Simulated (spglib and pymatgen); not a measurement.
Simulated powder pattern, Fe Kα, λ = 1.93735 Å (kinematic, ideal powder, no thermal factors, no anomalous dispersion; the 14 strongest lines at most, above 1 %, up to 2θ = 90°):

```
2θ (°)  I/Imax (%)
------  ----------
18.52           13
30.47           20
35.89          100
37.54           37
54.14          4.9
57.72           31
63.40           35
66.68          1.2
71.96          6.8
75.06           14
76.08           15
83.12          1.4
88.08          6.1
```

Question: To which candidate does the pattern belong?
A) Cs2TeO4, Pnma (No. 62), a = 8.5380 Å, b = 6.6813 Å, c = 11.7005 Å, α = β = γ = 90.00°
B) Cs(TeO3)2, Fd-3m, origin choice 1 (No. 227), a = b = c = 10.4277 Å, α = β = γ = 90.00°
C) In6TeO12, R-3, hexagonal axes (No. 148), a = b = 9.4837 Å, c = 9.0347 Å, α = β = 90.00°, γ = 120.00°
D) Li4TeO5, P-1 (No. 2), a = 5.0847 Å, b = 5.1422 Å, c = 7.7247 Å, α = 107.72°, β = 102.03°, γ = 101.67°

Answer: B, Cs(TeO3)2, Fd-3m, origin choice 1 (No. 227), a = b = c = 10.4277 Å, α = β = γ = 90.00°

Other candidates: Cs2TeO4, DFT-relaxed, Materials Project mp-669353; Li4TeO5, DFT-relaxed, Materials Project mp-4804; In6TeO12, DFT-relaxed, Materials Project mp-22189.

The structure is the DFT-relaxed one (GGA, GGA+U or r2SCAN) of Materials Project entry mp-1189034. By spglib and pymatgen, symprec 0.01 Å.
